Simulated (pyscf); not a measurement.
Single points on ωB97X-D3(BJ)/def2-SVP structures (PySCF, gas phase). MP2 and CC: frozen core, UHF for open shells. ΔMP2 is the change of the MP2 total energy from the triple- to the quadruple-zeta basis.

Task: How much does it cost (ΔH, 298 K, CCSD(T)/def2-TZVPP + ΔMP2(QZVPP)) to split H₂C=CH–BH–F (SMILES C=CBF) at its B–C bond into •HC=CH₂ + [HB–F]•?

Result: B–C to •HC=CH₂ + [HB–F]•: 488.9 kJ/mol. The radicals are drawn with the spin at the cut bond; how far it spreads was not checked. Other isomers of •HC=CH₂ were not searched in full and may lie lower. The CCSD(T) − MP2 part came from the unnamed code, without density fitting, on the same reference. A UHF reference is spin-contaminated (<S²> up to 0.96), which harms MP2 most.
